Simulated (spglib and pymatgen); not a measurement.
## Tl2CdSnTe4 in I-42m

```cif
data_Cd2Sn2Te8Tl4
_chemical_formula_sum 'Tl4 Cd2 Sn2 Te8'
_space_group_name_H-M_alt 'I-42m'
_space_group_IT_number 121
_space_group_name_Hall 'I -4 2'
_cell_length_a 8.67202
_cell_length_b 8.67202
_cell_length_c 7.30182
_cell_angle_alpha 90.000
_cell_angle_beta 90.000
_cell_angle_gamma 90.000
loop_
_atom_site_label
_atom_site_type_symbol
_atom_site_symmetry_multiplicity
_atom_site_Wyckoff_symbol
_atom_site_fract_x
_atom_site_fract_y
_atom_site_fract_z
_atom_site_occupancy
Tl1 Tl 4 c 0.00000 0.50000 0.00000 1
Cd1 Cd 2 b 0.00000 0.00000 0.50000 1
Sn1 Sn 2 a 0.00000 0.00000 0.00000 1
Te1 Te 8 i 0.18025 0.18025 0.23981 1
```

Problem. Do the factor-group analysis of the Γ-point phonons.

Solution. Point group -42m, 8 atoms in the primitive cell, 24 modes. Γ = 2A1 + 2A2 + B1 + 5B2 + 7E. Acoustic: B2 + E. IR active: 4B2 + 6E. Raman active: 2A1 + B1 + 4B2 + 6E. Silent: 2A2. (Labels as in phonopy's character tables, standard setting.)

Structure: Materials Project mp-570076, relaxed with DFT. Worked out with spglib and pymatgen to 0.01 Å.
